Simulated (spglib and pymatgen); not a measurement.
A powder of La2Ti3(AgO5)2 is tetragonal.

Simulated powder pattern, Cu Kα, λ = 1.54184 Å (kinematic, ideal powder, no thermal factors, no anomalous dispersion; the 18 strongest lines at most, above 1 %, up to 2θ = 90°):

```csv
2θ (°),I/Imax (%)
18.19,7.6
23.22,13
31.53,100
32.78,51
37.74,13
41.24,15
43.29,17
46.70,3.6
47.04,31
53.09,3.3
55.34,23
57.73,35
65.83,18
68.71,8.8
72.05,8.7
77.56,7.3
78.24,7.8
84.78,8.6
```

Problem. What lattice and cell parameters give these lines?

Solution. Centring I, a = 3.864 Å, b = 3.864 Å, c = 29.261 Å, α = 90.00°, β = 90.00°, γ = 90.00°. Lines: 18.19° (006), 23.22° (101), 31.53° (107), 32.78° (110), 37.74° (116), 41.24° (118), 43.29° (0 0 14), 46.70° (1 0 13), 47.04° (200), 53.09° (211), 55.34° (1 1 14), 57.73° (217), 65.83° (2 0 14), 68.71° (220), 72.05° (1 0 21), 77.56° (307), 78.24° (310), 84.78° (2 2 14). The structure behind the pattern has space group I4/mmm (No. 139); the lines alone need not fix it.

Coordinates from mp-6000 of the Materials Project (computed, not measured). By spglib and pymatgen, symprec 0.01 Å.
